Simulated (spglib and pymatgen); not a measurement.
Space group P6/mmm (No. 191); a = 5.0027 Å, b = 5.0027 Å, c = 4.0335 Å, α = 90.00°, β = 90.00°, γ = 120.00°

```
atom  site  symmetry       x       y       z
----  ----  --------  ------  ------  ------
Y       1a     6/mmm  0.0000  0.0000  0.0000
Cu      2c      -6m2  0.3333  0.6667  0.0000
Cu      3g       mmm  0.5000  0.5000  0.5000
```

Q: Do the factor-group analysis of the Γ-point phonons.

A: Point group 6/mmm, 6 atoms in the primitive cell, 18 modes. Γ = B1g + E2g + 3A2u + B1u + B2u + 4E1u + E2u. Acoustic: A2u + E1u. IR active: 2A2u + 3E1u. Raman active: E2g. Silent: B1g + B1u + B2u + E2u. (Labels as in phonopy's character tables, standard setting.)

Q: Can this crystal be polar, piezoelectric or chiral, and how many independent tensor components has it?

A: 
| Item | Result |
|---|---|
| Point group | 6/mmm |
| Centre of inversion | yes |
| Chiral (Sohncke) group | no |
| Spontaneous polarisation | forbidden |
| Dielectric tensor | 2 independent; non-zero ε11, ε22, ε33 |
| Piezoelectric tensor | all zero |
| Elastic tensor | 5 independent; non-zero C11, C12, C13, C22, C23, C33, C44, C55, C66 |

(Cartesian frame: a along x, b in the xy plane; Voigt indices.)

The structure is the DFT-relaxed one (GGA, GGA+U or r2SCAN) of Materials Project entry mp-2797. By spglib and pymatgen, symprec 0.01 Å.
